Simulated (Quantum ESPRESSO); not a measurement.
Input and output of a self-consistent single point for BaSnO3 (Pm-3m, 5 atoms in the cell) (Quantum ESPRESSO).

Computed with PBE, GBRV 1.5 ultrasoft (PBE) pseudopotentials (plane waves; Quantum ESPRESSO).

```xyz
5
Lattice="4.1435 0.0000 0.0000 0.0000 4.1435 0.0000 0.0000 0.0000 4.1435" Properties=species:S:1:pos:R:3 pbc="T T T"
Ba     2.0717     2.0717     2.0717
Sn     0.0000     0.0000     0.0000
O      0.0000     2.0717     0.0000
O      2.0717     0.0000     0.0000
O      0.0000     0.0000     2.0717
```

Reference input (self-consistent single point, DFT, PBE, plane waves, GBRV 1.5 ultrasoft (PBE) pseudopotentials): ecutwfc = 40 Ry; ecutrho = 200 Ry; occupations = smearing; smearing = fd; degauss = 0.0036749 Ry; potentials = {Ba: ba_pbe_v1.uspp.F.UPF, Sn: sn_pbe_v1.4.uspp.F.UPF, O: o_pbe_v1.2.uspp.F.UPF}; K_POINTS = automatic 6 6 6 1 1 1; conv_thr = 1e-10 Ry; mixing_beta = 0.7. This run's input differs from it in these lines:

```diff
@@ -12,4 +12,4 @@
    ntyp = 3,
-   ecutwfc = 40,
-   ecutrho = 200,
+   ecutwfc = 24,
+   ecutrho = 120,
    occupations = 'smearing',
```

Output, abridged:

```
     Self-consistent Calculation

     iteration #  1     ecut=    24.00 Ry     beta= 0.70

     negative rho (up, down):  9.053E-02 0.000E+00

     total energy              =    -326.01402021 Ry
     estimated scf accuracy    <       0.95532373 Ry

     iteration #  2     ecut=    24.00 Ry     beta= 0.70

     negative rho (up, down):  8.953E-02 0.000E+00

     total energy              =    -326.22618540 Ry
     estimated scf accuracy    <       1.04166564 Ry

     iteration #  3     ecut=    24.00 Ry     beta= 0.70

     negative rho (up, down):  8.925E-02 0.000E+00

     total energy              =    -326.43455383 Ry
     estimated scf accuracy    <       0.00898900 Ry

   [... 7 blocks of this kind left out ...]

     iteration # 11     ecut=    24.00 Ry     beta= 0.70

     negative rho (up, down):  8.925E-02 0.000E+00

     total energy              =    -326.43761444 Ry
     estimated scf accuracy    <          1.5E-10 Ry

     iteration # 12     ecut=    24.00 Ry     beta= 0.70

     negative rho (up, down):  8.925E-02 0.000E+00
     End of self-consistent calculation

     the Fermi energy is    10.8212 ev

!    total energy              =    -326.43761444 Ry
     estimated scf accuracy    <          5.1E-11 Ry
     smearing contrib. (-TS)   =      -0.00000000 Ry
     internal energy E=F+TS    =    -326.43761444 Ry

     convergence has been achieved in  12 iterations

     negative rho (up, down):  8.925E-02 0.000E+00

     Forces acting on atoms (cartesian axes, Ry/au):

     atom    1 type  1   force =     0.00000000    0.00000000    0.00000000
   [... zero for the other atoms too ...]

     Total force =     0.000000     Total SCF correction =     0.000000

     negative rho (up, down):  8.925E-02 0.000E+00
          total   stress  (Ry/bohr**3)                   (kbar)     P=     -375.44
  -0.00255220   0.00000000   0.00000000         -375.44        0.00        0.00
   0.00000000  -0.00255220   0.00000000            0.00     -375.44        0.00
   0.00000000   0.00000000  -0.00255220            0.00        0.00     -375.44

   JOB DONE.
```

The run converged in 12 iterations. Against the reference run the free energy goes up by 904 meV/atom, the pressure goes from 4.11 to -37.54 GPa and the gap on the mesh goes from 1.636 to 1.534 eV.

The starting cell comes from a database of computed structures (which also holds hypothetical and non-ambient phases and stackings), without a prior relaxation at this level. At the lowered cutoff the pressure carries the error of an incomplete plane-wave basis. The shifted mesh does not hold Γ, so a gap read on it misses any band edge there.
